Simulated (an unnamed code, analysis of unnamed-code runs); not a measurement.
# Moving an added electron between V sites in VP2O7 (P2_1), part 3 of 3

Question: does an added electron stay on the V atom where it is started in VP2O7 (P2_1), and if so, how high is the barrier for a hop to another V site nearby? Model: a cell of 80 host atoms.

unnamed code; plane-wave PAW DFT, PBEsol+U; relaxation of all atoms of a supercell at fixed charge in a uniform background; PAW set soft_1.

So far. Step 3 (The electron on the first site): The largest changes of the moments are 0.70 μB on V7, 0.03 μB on V8 and 0.01 μB on O54. The largest part sits on the chosen site. Step 4 (The electron on the second site): The largest changes of the moments are 0.70 μB on V8, 0.03 μB on V7 and 0.01 μB on O53. The largest part sits on the chosen site.

## (5) Points on the line between the two structures

Level of this step: plane-wave PAW DFT, PBEsol+U; single point of a supercell at fixed charge in a uniform background; PAW set soft_1 (unnamed code).

All atoms move on the straight line between the two relaxed structures, 2.40 amu^1/2 Å long in mass-weighted terms. Each point starts from the state of the point before, once from either end, so that both localised states can be followed; the midpoint is also started with the carrier shared.

A.x0500/input.yaml

```yaml
crystal:
  lattice:
    - [-6.69621876, 7.95125053, 6.60479662]
    - [2.93641329, -7.95125053, 6.65077796]
    - [6.69621876, 7.95125053, -6.60479662]
  atoms:
    - { symbol: V, position: [0.135177, 0.028462, 0.89406], spin: 1.0 }
    - { symbol: V, position: [0.135186, 0.528515, 0.394086], spin: 1.0 }
[... 16 atom lines left out ...]
    - { symbol: P, position: [0.813916, 0.329883, 0.248063] }
[... 1 atom line left out ...]
    - { symbol: P, position: [0.403273, 0.048677, 0.963013] }
[... 31 atom lines left out ...]
    - { symbol: O, position: [0.475319, 0.020049, 0.866739] }
[... 5 atom lines left out ...]
    - { symbol: O, position: [0.752543, 0.423412, 0.353341] }
[... 15 atom lines left out ...]
    - { symbol: O, position: [0.748051, 0.243236, 0.078471] }
[... 1 atom line left out ...]
    - { symbol: O, position: [0.488993, 0.187382, 0.146063] }
[... 2 atom lines left out ...]
    - { symbol: O, position: [0.991749, 0.691706, 0.149878] }
total_charge: -1
basis:
  ecutwfc: 420
  xc_grid: 2
hamiltonian:
  xc: pbesol
  hubbard:
    sites: [{ species: V, l: d, u_eff: 4.5 }]
    projectors: ortho-atomic
  pseudopotentials: { kind: paw, paw: { folder: soft_1 }, xc_functional: pbe }
kpoints:
  mp_grid: { grid: [1, 1, 1] }
magnetization:
  spin_polarized: true
  initial_magnetization: 9
  spin_locking: { lock_magnetization: hard }
scf:
  occupations: { method: fermi_dirac, width: 0.01 }
  max_iter: 120
  lower_state_search: "off"
output:
  forces: true
  eigenvalues: true
  eigenstates: { localisation: true }
  write_density: true
  write_potential: true
  volumetric_format: npy
checkpoint:
  read: "../A.x0375.run"
  write: "../A.x0500.run"
  compress: false
  write_wavefunctions: true
  write_every: 100000
```

On the command line:

```
> dft run input.yaml --threads 32 --pin off --max-ram 84787MiB --backend cuda --events-out ev --progress --plain --runs-dir out --max-vram 78GiB
```

Numbers of over 12 decimals in the logs are rounded to 6 here.

The program printed:

```text
[...]
Warning: checkpoint.read: the run can stay near the saved state's solution: 80 site(s) moved relative to the saved geometry (max |Δs| = 1.814e-3 fractional); [...]
[...]
Crystal: 80 atoms, lattice volume = 1016.639 Å³
Basis set: ecut = 420 eV, 19829 PW (Γ), exchange–correlation on 180×150×180 points (8 copies of the dense FFT grid, shifted against one another)
Bands: 345, of which v1, the nominal top of the filled ones, is band 261 counted from 1 (260 counted from 0)
Symmetry: 1 space group operations
[...]
k-points: 1
[...]
SCF iter   6: F=—  HF=-66335.811824 eV  |Δ(HF+E_count)|=   5.98e-3  Δρ=4.22e-4 (↑4.22e-4 ↓3.58e-4)  dr2=1.73e-3  dr2_m=7.56e-4  M=9.000 μB ∫|m|=11.335 μB  Hψ=1611
[...]
SCF iter  34: F=—  HF=-66335.838529 eV  |Δ(HF+E_count)|=   2.91e-7  Δρ=7.27e-6 (↑7.27e-6 ↓3.11e-6)  dr2=1.25e-6  dr2_m=7.57e-8  M=9.000 μB ∫|m|=11.476 μB  Hψ=1193
[...]
SCF iter  36: F=-66335.838529 eV  HF=-66335.838529 eV  |Δ(HF+E_count)|=  2.91e-10  Δρ=1.83e-6 (↑1.83e-6 ↓7.34e-7)  dr2=4.79e-8  dr2_m=7.45e-9  M=9.000 μB ∫|m|=11.476 μB  Hψ=5588
SCF 1 converged in 36 iterations: F = -66335.838529 eV  dr2 = 4.79e-8
[...]
SCF converged after 36 iterations
[...]
Magnetization: 9.0000 μB (265.0000 up, 256.0000 down)
Absolute magnetization: 11.5075 μB (∫|ρ↑−ρ↓|, with the PAW one-centre terms)
[...]
Per-site moments (μB) at R_I (Å): [(0.826434, 0.774746), (0.826597, 0.774902), (0.820812, 0.765612), [... 7 left out ...]
Free energy (F): -66335.838529 eV
[...]
Internal energy: -66335.838529 eV  (E = F + TS)
E sigma→0 (E₀):  -66335.838529 eV
Fermi energy:    4.477065 (↑ 4.477065, ↓ 4.653944) eV
[...]
--- Forces (eV/Å), atoms counted from 1 ---
  atom   1  V      0.00613450    -0.00885264    -0.01920865
  atom   2  V      0.00285003    -0.00816980    -0.01717058
  [... 4 atoms left out ...]
  [... 74 more lines of this table ...]
  max |Σ_I F_I| component: 5.52e-6 eV/Å
--- Band table (eV) ---
[...]
Occupation matrices written to <dir>
```

Elapsed: 3.3 s, on 1 × NVIDIA GB200 with 32 threads of Arm Neoverse V2, shared host; peak memory 1.5 GiB.

In the SCF lines HF is the Harris–Foulkes energy and dr2 the Hartree energy of the density residual, in eV; the loop may stop once dr2 is under the threshold and the program's other checks hold. Hψ counts applications of the Hamiltonian.

From eigenstates.tsv, first k-point; energies on the run's zero. The participation number counts the atoms that a state is spread over, of 80; bands count from 0.

```csv
spin,band,energy (eV),occupation,participation,largest share on,share
down,250,2.995,1.00,18.8,O73,0.10
down,251,3.017,1.00,14.1,O63,0.14
down,252,3.027,1.00,15.7,O33,0.11
down,253,3.135,1.00,13.5,O78,0.10
down,254,3.149,1.00,16.9,O36,0.10
down,255,3.313,1.00,12.6,O76,0.13
down,256,5.995,0.00,3.3,V6,0.39
down,257,6.089,0.00,4.2,V6,0.34
down,258,6.125,0.00,7.7,V1,0.19
down,259,6.141,0.00,6.5,V1,0.20
down,260,6.175,0.00,6.5,V3,0.22
up,259,3.226,1.00,17.1,O59,0.08
up,260,3.247,1.00,19.7,V3,0.09
up,261,3.413,1.00,20.6,O75,0.09
up,262,3.489,1.00,9.0,V8,0.22
up,263,3.677,1.00,9.7,V7,0.21
up,264,4.223,1.00,4.4,V7,0.34
up,265,4.732,0.00,6.4,V8,0.27
up,266,5.136,0.00,3.5,V6,0.38
up,267,5.260,0.00,4.4,V6,0.34
up,268,5.277,0.00,7.9,V1,0.19
up,269,5.291,0.00,6.9,V2,0.20
```

Under PBEsol+U (4.5 eV) at the zone centre alone, the highest filled state is spin up, spread over 4 of 80 atoms, and the lowest empty one, 0.51 eV above it, is spin up, spread over 6 of 80 atoms.

Free energies from the first end:

```csv
started from,fraction,energy (eV),moment change on V7 (μB),on V8 (μB)
first site,0,0.000,0.70,0.03
first site,0.125,0.014,0.69,0.05
first site,0.25,0.054,0.67,0.08
first site,0.375,0.115,0.63,0.17
first site,0.5,0.151,0.45,0.45
first site,0.625,0.117,0.18,0.63
second site,0.875,0.014,0.05,0.69
second site,0.75,0.055,0.08,0.67
second site,0.625,0.117,0.18,0.63
second site,0.5,0.151,0.45,0.45
second site,0.375,0.115,0.63,0.17
shared,0.5,0.151,0.45,0.45
second site,1,0.000,0.03,0.70
```

## (6) Summary of results

```yaml
distance_of_the_two_sites_without_the_carrier: 4.82 Å
```

What this shows: The highest point of the line lies 0.15 eV above the first end, but there the electron is shared along a chain of sites and their images, so this is no barrier of a single pair, which may be higher, and the image-charge term need not cancel. The second site lies about half a repeat away: the first meets it and its image at 4.82 and 4.82 Å, so the cell models a chain, and nothing is concluded on the coupling of a single pair. No run compares the localised electron with one spread in the band, so its binding is unknown. The magnetic order was assumed and need not be the ground state. The total moment is locked, so a carrier of the other spin direction was not tried. The program's search for lower electronic states was switched off in all runs, so that each state is followed; none is shown to be the lowest at its structure. No image-charge correction is applied; it nearly cancels along the line while the charge stays localised. Limits: sampling at the zone centre alone can move energies of charged and open-shell states by tenths of an eV or more in cells of this size; gap and trapping depend on the U chosen (V d 4.5 eV).

[Logs are printed without paths, hosts, clocks, repeated set-up lines and the standing remarks that a program may print on its own settings, such as how far it seeks lower states.]

[Hosts, paths, dates, database ids (printed as entryN), source tags and the programs' standing remarks are cut or masked in the printed files.]
